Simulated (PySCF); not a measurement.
Gas-phase reaction: SnF4 + 2 I2 ⇌ SnI4 + 2 F2

Method: PySCF energies plus ideal-gas RRHO corrections (1 bar). † marks an energy on the PBE0/def2-TZVP geometry and frequencies; other levels use their own. All species are closed-shell singlets. B3LYP is the form with VWN-RPA correlation. I, Sn: scalar-relativistic def2 core potential, no spin-orbit coupling.

B3LYP/def2-TZVP† gives ΔH°(298 K) = 831 kJ.

Task: What do PBE0/def2-TZVP, LDA/def2-TZVP†, PBE0/def2-QZVP† give?

Result: PBE0/def2-TZVP: 802 kJ; LDA/def2-TZVP†: 783 kJ; PBE0/def2-QZVP†: 824 kJ. For scale, ΔH°(298 K) is 831 kJ at this level, 816 kJ at ωB97M-V/def2-TZVP†, and runs from 477 to 909 kJ over the 17 levels computed.
